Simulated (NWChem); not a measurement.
```json
[
 {"": "A", "SMILES": "O=COB(C)F", "formula": "C2H4BFO2", "geometry optimised at": "PBE0/def2-SVP"},
 {"": "B", "SMILES": "C[SiH2]NC", "formula": "C2H9NSi", "geometry optimised at": "PBE0/def2-SVP"},
 {"": "C", "SMILES": "FB(O)CC=O", "formula": "C2H4BFO2", "geometry optimised at": "PBE0/def2-SVP"},
 {"": "D", "SMILES": "O=CB(O)CF", "formula": "C2H4BFO2", "geometry optimised at": "PBE0/def2-SVP"}
]
```

Question: Rank by dipole moment, lowest first, as NWChem gives it at PW6B95/def2-TZVP. Flexible species stand in one conformer each, which need not be the lowest.

Answer: A (0.39 D), B (0.87 D), D (1.45 D), C (3.26 D)
